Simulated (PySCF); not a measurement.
Gas-phase reaction: 3 InH + 3 C2H3 (vinyl) = 3 InCH3 + C3H3 (propargyl)

Computed with PySCF (xtb for GFN2) and rigid-rotor harmonic-oscillator thermochemistry at 1 bar. † marks an energy on the PBE0/def2-TZVP geometry and frequencies; other levels use their own. Open shells (unrestricted): C2H3 (vinyl) (multiplicity 2), C3H3 (propargyl) (multiplicity 2); the rest are closed-shell singlets. GFN2 has no spin-polarisation term. In: scalar-relativistic def2 core potential, no spin-orbit coupling. InH, InCH3: computed as isolated molecules; such fragments, hydroxides, amides, oligomers or adducts are transient or little studied in the gas. The harmonic model lacks anharmonicity and excited electronic states, which grow with temperature; levels with a mode under 35 cm⁻¹ are left out.

ΔH° and ΔS° at 298 K: BLYP/def2-TZVP† -615 kJ, -292 J/K; GFN2-xTB -603 kJ, -284 J/K; M06-2X/def2-TZVP† -683 kJ, -292 J/K; PBE/def2-SVP -662 kJ, -290 J/K; PBE0/def2-SVP† -664 kJ, -292 J/K.

Problem. With the heat capacities included, give log10 K (1 bar) at 1000, 1400, 1800, 2000, 2500 K from BLYP/def2-TZVP†, GFN2-xTB, M06-2X/def2-TZVP†, PBE/def2-SVP, PBE0/def2-SVP†.

Solution. 
```
T (K)  BLYP/def2-TZVP†  GFN2-xTB  M06-2X/def2-TZVP†  PBE/def2-SVP  PBE0/def2-SVP†
-----  ---------------  --------  -----------------  ------------  --------------
1000              16.9      16.6               20.5          19.5            19.5
1400               7.8       7.6               10.3           9.6             9.6
1800               2.7       2.6                4.7           4.2             4.2
2000               1.0       0.8                2.8           2.3             2.3
2500              -2.1      -2.3               -0.7          -1.1            -1.1
```
